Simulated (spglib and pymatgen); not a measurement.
The cell below is in an arbitrary setting: basis, origin, orientation and order of atoms are not standard.

```yaml
crystal:
  lattice:
    - [-5.80710, -5.93659, -3.81847]
    - [5.80710, -5.93659, 0.00000]
    - [5.80710, -5.93659, 3.81847]
  atoms:
    - { symbol: C, position: [0.34389, 0.48380, 0.22111] }
    - { symbol: C, position: [0.22949, 0.48380, 0.10671] }
    - { symbol: C, position: [0.28669, 0.98380, 0.16391] }
    - { symbol: C, position: [0.78669, 0.98380, 0.66391] }
    - { symbol: Ho, position: [0.59949, 0.98380, 0.97671] }
    - { symbol: Ho, position: [0.43899, 0.67920, 0.81621] }
    - { symbol: Ho, position: [0.13439, 0.28840, 0.51161] }
    - { symbol: Ho, position: [0.97389, 0.98380, 0.35111] }
    - { symbol: Ni, position: [0.21689, 0.26880, 0.09411] }
    - { symbol: Ni, position: [0.78669, 0.48380, 0.66391] }
    - { symbol: Ni, position: [0.71199, 0.84880, 0.58921] }
    - { symbol: Ni, position: [0.66339, 0.23040, 0.04061] }
    - { symbol: Ni, position: [0.57149, 0.26880, 0.44871] }
    - { symbol: Ni, position: [0.86139, 0.11880, 0.73861] }
    - { symbol: Ni, position: [0.49639, 0.84880, 0.37361] }
    - { symbol: Ni, position: [0.00189, 0.69880, 0.87911] }
    - { symbol: Ni, position: [0.78669, 0.48380, 0.16391] }
    - { symbol: Ni, position: [0.28669, 0.48380, 0.66391] }
    - { symbol: Ni, position: [0.35649, 0.69880, 0.23371] }
    - { symbol: Ni, position: [0.07699, 0.11880, 0.95421] }
    - { symbol: Ni, position: [0.90999, 0.73720, 0.28721] }
```

Problem. Find the space group, the conventional cell and the occupied Wyckoff positions.

Solution. Orthorhombic, point group mmm, Pearson symbol oS42; the primitive cell holds 21 atoms. Sites, in one of the equivalent choices of origin:

Space group Cmmm (No. 65); a = 11.614 Å, b = 11.873 Å, c = 3.818 Å, α = 90.00°, β = 90.00°, γ = 90.00°

```json
[
 {"atom": "Ho", "site": "4h", "symmetry": "2mm", "x": "0.1523", "y": "0.5000", "z": "0.5000"},
 {"atom": "Ho", "site": "4j", "symmetry": "m2m", "x": "0.5000", "y": "0.3128", "z": "0.5000"},
 {"atom": "Ni", "site": "2a", "symmetry": "mmm", "x": "0.0000", "y": "0.0000", "z": "0.0000"},
 {"atom": "Ni", "site": "8p", "symmetry": "..m", "x": "0.1075", "y": "0.3227", "z": "0.0000"},
 {"atom": "Ni", "site": "4f", "symmetry": "..2/m", "x": "0.2500", "y": "0.2500", "z": "0.5000"},
 {"atom": "Ni", "site": "8p", "symmetry": "..m", "x": "0.1825", "y": "0.1078", "z": "0.0000"},
 {"atom": "Ni", "site": "4h", "symmetry": "2mm", "x": "0.3767", "y": "0.5000", "z": "0.5000"},
 {"atom": "C", "site": "4i", "symmetry": "m2m", "x": "0.0000", "y": "0.4428", "z": "0.0000"},
 {"atom": "C", "site": "4e", "symmetry": "..2/m", "x": "0.2500", "y": "0.2500", "z": "0.0000"}
]
```

The structure is the DFT-relaxed one (GGA, GGA+U or r2SCAN) of Materials Project entry mp-863728. (spglib and pymatgen; tolerance 0.01 Å.)
